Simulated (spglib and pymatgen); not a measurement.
**Tm3InS6 structure problem**

Space group P2₁2₁2 (No. 18); a = 13.2591 Å, b = 16.4996 Å, c = 3.8228 Å, α = β = γ = 90.00°

| atom | site | symmetry | x | y | z |
|---|---|---|---|---|---|
| Tm | 4c | 1 | 0.0358 | 0.7759 | 0.2535 |
| Tm | 4c | 1 | 0.2536 | 0.1113 | 0.7353 |
| Tm | 4c | 1 | 0.1905 | 0.3562 | 0.2523 |
| In | 2b | ..2 | 0.5000 | 0.0000 | 0.2470 |
| In | 2a | ..2 | 0.0000 | 0.0000 | 0.6092 |
| S | 4c | 1 | 0.1036 | 0.0948 | 0.2304 |
| S | 4c | 1 | 0.6945 | 0.0201 | 0.2466 |
| S | 4c | 1 | 0.3920 | 0.3829 | 0.2494 |
| S | 4c | 1 | 0.3208 | 0.2168 | 0.2399 |
| S | 4c | 1 | 0.6158 | 0.2436 | 0.2493 |
| S | 4c | 1 | 0.0209 | 0.6066 | 0.2539 |

Task: List the strongest reflections for Cu Kα radiation (λ = 1.54184 Å).

Result: Simulated powder pattern, Cu Kα, λ = 1.54184 Å (kinematic, ideal powder, no thermal factors, no anomalous dispersion; the 30 strongest lines at most, above 1 %, up to 2θ = 90°):

```tsv
2θ (°)	d (Å)	I/Imax (%)	hkl
20.81	4.269	11	(310)
22.57	3.939	12	(140)
23.89	3.724	17	(011)
25.43	3.502	100	(240)
25.86	3.445	16	(330)
26.56	3.356	48	(121)
26.90	3.315	27	(400)
27.44	3.250	23	(410)
27.47	3.247	35	(211)
28.43	3.139	19	(031)
31.53	2.837	38	(231)
32.82	2.729	24	(321)
34.25	2.618	11	(510)
34.74	2.582	14	(241)
35.06	2.559	41	(331)
35.95	2.498	41	(051)
36.61	2.455	11	(151)
38.01	2.368	14	(341)
41.82	2.160	31	(511)
42.93	2.107	15	(521)
43.90	2.062	15	(080)
45.19	2.006	17	(071)
45.47	1.995	18	(451)
45.52	1.993	19	(361)
47.17	1.927	12	(541)
47.57	1.911	28	(002)
47.64	1.909	12	(560)
49.21	1.852	12	(461)
54.71	1.678	19	(242)
68.49	1.370	13	(911)
```

Coordinates from mp-1203475 of the Materials Project (computed, not measured). (spglib and pymatgen; tolerance 0.01 Å.)
